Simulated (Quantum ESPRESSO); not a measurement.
**NbCo: energy against a fixed spin moment**

How stiff is the total moment of NbCo, and does E(M) have further minima?

Calculated with Quantum ESPRESSO 7.5; PBE; plane waves with GBRV 1.5 PBE potentials, no spin-orbit coupling.

This is a report of a sequence of runs, with most program output left out.

## Step 1: Set-up

It takes space group Pm-3m (No. 221, cubic). The conventional cell has a = 3.082 Å, b = 3.082 Å, c = 3.082 Å, α = 90.00°, β = 90.00°, γ = 90.00°. Nb has 8 Co at 2.67 Å nearest. Nearest to Co lie 8 Nb at 2.67 Å. Farther neighbours are not listed.

The cell comes from Materials Project 2023-11-01, a database of computed structures, and need not be the stable phase.

## Step 2: The free run

pw.in

```
&CONTROL
  calculation = 'scf'
  prefix = 'pwscf'
  outdir = './tmp'
  pseudo_dir = './pseudo'
  disk_io = 'nowf'
/
&SYSTEM
  ibrav = 0
  nat = 2
  ntyp = 2
  ecutwfc = 40
  ecutrho = 280
  nbnd = 23
  occupations = 'smearing'
  smearing = 'fd'
  degauss = 0.00367493
  nspin = 2
  starting_magnetization(1) = 0
  starting_magnetization(2) = 0.1176
/
&ELECTRONS
  conv_thr = 4d-09
  electron_maxstep = 150
  mixing_beta = 0.3
/
ATOMIC_SPECIES
Nb     92.9064 nb_pbe_v1.uspp.F.UPF
Co     58.9332 co_pbe_v1.2.uspp.F.UPF
CELL_PARAMETERS bohr
   5.8241926079    0.0000000000    0.0000000000
   0.0000000000    5.8241926079    0.0000000000
   0.0000000000    0.0000000000    5.8241926079
ATOMIC_POSITIONS crystal
Nb      0.0000000000    0.0000000000    0.0000000000
Co      0.5000000000    0.5000000000    0.5000000000
K_POINTS automatic
10 10 10 0 0 0
```

The run is started by

```console
> OMP_NUM_THREADS=1 mpirun -n 2 pw.x -nk 2 -in pw.in > pw.out
```

Run time: 24 s. Hardware: 2 MPI ranks of AMD EPYC 7R43, shared host; peak memory 0.21 GiB.

Spin moment in the atom's sphere by atom:

```
atom  spin moment in the atom's sphere (μB)
 Nb1                                   0.20
 Co2                                   1.51
```

Read from the output:

```yaml
smearing_term_ts: 0.01461 eV
magnetization: 1.744 μB
absolute_magnetization: 1.787 μB
final_state: ferromagnetic
```

## Step 3: Moment fixed at 0 μB

The two spin channels are filled to separate Fermi energies, so that the total moment meets the target. Half of the up one less the down one is the slope dE/dM.

Edit pw.in of step 2 so:

```diff
@@ -19,3 +19,4 @@
   starting_magnetization(1) = 0
-  starting_magnetization(2) = 0.1176
+  starting_magnetization(2) = 0.0059
+  tot_magnetization = 0
 /
```

Elapsed: 26 s, on 2 MPI ranks; peak memory 0.21 GiB.

Numbers from this step:

```yaml
magnetization: 0 μB
absolute_magnetization: 0 μB
half_the_difference_of_the_two_fermi_energies: 0 meV
largest_moment: 0 μB
```

## Step 4: Moment fixed at 0.235 μB

Edit pw.in of step 3 so:

```diff
@@ -19,4 +19,4 @@
   starting_magnetization(1) = 0
-  starting_magnetization(2) = 0.0059
-  tot_magnetization = 0
+  starting_magnetization(2) = 0.0138
+  tot_magnetization = 0.235
 /
```

The job ended after 21 s (2 MPI ranks; peak memory 0.21 GiB; 42 s of CPU time).

Spin moment in the atom's sphere by atom:

```
atom  spin moment in the atom's sphere (μB)
 Nb1                                 -0.011
 Co2                                  0.263
```

Numbers from this step:

```
magnetization                                 : 0.235 μB
absolute magnetization                        : 0.291 μB
half the difference of the two Fermi energies : -30.4 meV
```

## Step 5: Moment fixed at 0.471 μB

Edit pw.in of step 4 so:

```diff
@@ -19,4 +19,4 @@
   starting_magnetization(1) = 0
-  starting_magnetization(2) = 0.0138
-  tot_magnetization = 0.235
+  starting_magnetization(2) = 0.0277
+  tot_magnetization = 0.471
 /
```

The job ended after 23 s (2 MPI ranks; peak memory 0.21 GiB).

Read from the output:

```
magnetization                                 : 0.471 μB
absolute magnetization                        : 0.547 μB
half the difference of the two Fermi energies : -56.3 meV
largest moment                                : 0.5066 μB
```

## Step 6: All moments

The runs not shown differ in the target, the start and the number of states alone. The point at 1.74 μB is the free run, entered with slope zero.

The energy over the lowest by total spin moment:

```
total spin moment (μB a cell)  energy over the lowest (meV a cell)
                        0.000                                  106
                        0.235                                  103
                        0.471                                 92.2
                        0.706                                 76.6
                        0.942                                 58.3
                        1.177                                 38.3
                        1.412                                 17.3
                        1.648                                 1.81
                        1.744                                    0
                        1.883                                 5.01
                        2.119                                 54.3
                        2.354                                  150
```

The dE/dM by total spin moment:

```
total spin moment (μB a cell)  dE/dM (meV/μB)
                        0.000         0.00421
                        0.235           -30.4
                        0.471           -56.3
                        0.706           -74.5
                        0.942           -80.4
                        1.177           -89.2
                        1.412           -85.1
                        1.648           -36.2
                        1.744               0
                        1.883            79.7
                        2.119             320
                        2.354             492
```

Table of largest site moment by total spin moment:

```
total spin moment (μB a cell)  largest site moment (μB)
                        0.000                    8.5e-6
                        0.235                     0.262
                        0.471                     0.507
                        0.706                     0.735
                        0.942                     0.950
                        1.177                      1.16
                        1.412                      1.34
                        1.648                      1.47
                        1.744                      1.51
                        1.883                      1.56
                        2.119                      1.63
                        2.354                      1.70
```

## Step 7: Outcome

```yaml
moment_of_the_free_run: 1.74 μB a cell
energy_at_zero_total_moment: 106 meV a cell over the lowest
delta_e_delta_m2_from_the_lowest_point_to_2p12_and_to_1p41_mu_b: 385 and 158 meV/μB²
```

What this shows: At zero total moment the site moments vanish, so the 106 meV a cell is the energy of forming them. The points show one minimum alone. The cell holds one seeded atom, so opposed orders, which may lie lower, cannot form in it.

[Logs and program files are shortened in this print: banners, set-up blocks, solver, clock and traceback lines can be left out without a mark of their own.]

[Logs are printed without paths, hosts, clocks, repeated set-up lines and the standing remarks that a program may print on its own settings, such as how far it seeks lower states.]

[Hosts, paths, dates, database ids (printed as entryN), source tags and the programs' standing remarks are cut or masked in the printed files.]

[Where a cell is said to come from a database of computed structures, the database is the Materials Project.]
